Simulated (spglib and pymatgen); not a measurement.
MnVAs₂ in Pmc2₁

```cif
data_As4Mn2V2
_chemical_formula_sum 'Mn2 V2 As4'
_space_group_name_H-M_alt 'Pmc21'
_space_group_IT_number 26
_space_group_name_Hall 'P 2c -2'
_cell_length_a 3.41678
_cell_length_b 6.20998
_cell_length_c 5.73572
_cell_angle_alpha 90.000
_cell_angle_beta 90.000
_cell_angle_gamma 90.000
loop_
_atom_site_label
_atom_site_type_symbol
_atom_site_symmetry_multiplicity
_atom_site_Wyckoff_symbol
_atom_site_fract_x
_atom_site_fract_y
_atom_site_fract_z
_atom_site_occupancy
Mn1 Mn 2 b 0.50000 0.06198 0.49592 1
V1 V 2 a 0.00000 0.55470 0.00414 1
As1 As 2 b 0.50000 0.67516 0.30290 1
As2 As 2 a 0.00000 0.16830 0.19704 1
```

Problem. Describe the stacking of atomic layers parallel to (100) and the surface mesh of an ideal cut.

Solution. Surface mesh 5.736 Å × 6.210 Å, angle 90.0°, area 35.62 Å². The stacking repeats (up to a lateral shift) every 3.417 Å. Layers (atoms within 0.1 Å grouped), per mesh:

| layer | height (Å) | atoms | gap to next (Å) |
|---|---|---|---|
| 1 | 0.00 | As2 V2 | 1.71 |
| 2 | 1.71 | As2 Mn2 | 1.71 |

The structure is the DFT-relaxed one (GGA, GGA+U or r2SCAN) of Materials Project entry mp-1221559. Analysis: spglib and pymatgen, 0.01 Å.
